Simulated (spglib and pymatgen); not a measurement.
An unreduced description of a crystal follows.

```yaml
crystal:
  lattice:
    - [2.60191, -2.24179, -2.21698]
    - [0.00349, 2.15187, 5.36569]
    - [0.38194, -5.44173, 2.18211]
  atoms:
    - { symbol: Ge, position: [0.68410, 0.62266, 0.94332] }
    - { symbol: Ge, position: [0.20122, 0.38122, 0.42620] }
    - { symbol: Rh, position: [0.44266, 0.25194, 0.68476] }
    - { symbol: Rh, position: [0.44266, 0.75194, 0.68476] }
    - { symbol: Tm, position: [0.44266, 0.00194, 0.18476] }
```

Task: Determine the space group and list the independent atoms.

Result: Tetragonal, point group 4/mmm, Pearson symbol tI10; the primitive cell holds 5 atoms. Sites, in one of the equivalent choices of origin:

Space group I4/mmm (No. 139); a = b = 4.088 Å, c = 10.230 Å, α = β = γ = 90.00°

```tsv
atom	site	symmetry	x	y	z
Tm	2a	4/mmm	0.0000	0.0000	0.0000
Ge	4e	4mm	0.0000	0.0000	0.3793
Rh	4d	-4m2	0.0000	0.5000	0.2500
```

The structure is the DFT-relaxed one (GGA, GGA+U or r2SCAN) of Materials Project entry mp-570843. (spglib and pymatgen; tolerance 0.01 Å.)
